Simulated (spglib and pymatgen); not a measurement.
Simulated powder pattern, Cu Kα1, λ = 1.54056 Å (kinematic, ideal powder, no thermal factors, no anomalous dispersion; the 14 strongest lines at most, above 1 %, up to 2θ = 90°):

```json
[
 {"2θ (°)": "24.77", "I/Imax (%)": "57"},
 {"2θ (°)": "32.78", "I/Imax (%)": "10"},
 {"2θ (°)": "36.00", "I/Imax (%)": "62"},
 {"2θ (°)": "36.68", "I/Imax (%)": "18"},
 {"2θ (°)": "37.69", "I/Imax (%)": "100"},
 {"2θ (°)": "47.03", "I/Imax (%)": "38"},
 {"2θ (°)": "52.34", "I/Imax (%)": "20"},
 {"2θ (°)": "53.87", "I/Imax (%)": "15"},
 {"2θ (°)": "60.62", "I/Imax (%)": "27"},
 {"2θ (°)": "61.08", "I/Imax (%)": "15"},
 {"2θ (°)": "66.72", "I/Imax (%)": "19"},
 {"2θ (°)": "68.71", "I/Imax (%)": "12"},
 {"2θ (°)": "72.99", "I/Imax (%)": "15"},
 {"2θ (°)": "81.12", "I/Imax (%)": "20"}
]
```

Question: Pick the candidate that matches the pattern.
(A) Er3Fe2Si3, Cmcm (No. 63), a = 4.1048 Å, b = 10.3737 Å, c = 13.6207 Å, α = β = γ = 90.00°
(B) Er(FeSi)2, I4/mmm (No. 139), a = b = 3.8609 Å, c = 9.7925 Å, α = β = γ = 90.00°
(C) Ca(FeSi)2, I4/mmm (No. 139), a = b = 3.9439 Å, c = 9.8873 Å, α = β = γ = 90.00°

Answer: B, Er(FeSi)2, I4/mmm (No. 139), a = b = 3.8609 Å, c = 9.7925 Å, α = β = γ = 90.00°

Other candidates: Er3Fe2Si3, DFT-relaxed, Materials Project mp-1212880; Ca(FeSi)2, DFT-relaxed, Materials Project mp-1068250.

The structure is the DFT-relaxed one (GGA, GGA+U or r2SCAN) of Materials Project entry mp-5688. By spglib and pymatgen, symprec 0.01 Å.
